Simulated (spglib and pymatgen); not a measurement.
Space group P2/m (No. 10); a = 5.5178 Å, b = 3.1018 Å, c = 9.5513 Å, α = 90.00°, β = 90.01°, γ = 90.00°

```json
[
 {"atom": "Ce", "site": "2m", "symmetry": "m", "x": "0.2501", "y": "0.0000", "z": "0.2498"},
 {"atom": "B", "site": "2m", "symmetry": "m", "x": "0.2500", "y": "0.0000", "z": "0.5833"},
 {"atom": "B", "site": "2m", "symmetry": "m", "x": "0.7499", "y": "0.0000", "z": "0.0835"},
 {"atom": "Ir", "site": "2n", "symmetry": "m", "x": "0.2500", "y": "0.5000", "z": "0.7503"},
 {"atom": "Ir", "site": "1f", "symmetry": "2/m", "x": "0.0000", "y": "0.5000", "z": "0.5000"},
 {"atom": "Rh", "site": "1e", "symmetry": "2/m", "x": "0.5000", "y": "0.5000", "z": "0.0000"},
 {"atom": "Rh", "site": "1h", "symmetry": "2/m", "x": "0.5000", "y": "0.5000", "z": "0.5000"},
 {"atom": "Rh", "site": "1b", "symmetry": "2/m", "x": "0.0000", "y": "0.5000", "z": "0.0000"}
]
```

Do the factor-group analysis of the Γ-point phonons.

Point group 2/m, 12 atoms in the primitive cell, 36 modes. Γ = 8Ag + 4Bg + 8Au + 16Bu. Acoustic: Au + 2Bu. IR active: 7Au + 14Bu. Raman active: 8Ag + 4Bg. Silent: none. (Labels as in phonopy's character tables, standard setting.)

The structure is the DFT-relaxed one (GGA, GGA+U or r2SCAN) of Materials Project entry mp-1226873. Worked out with spglib and pymatgen to 0.01 Å.
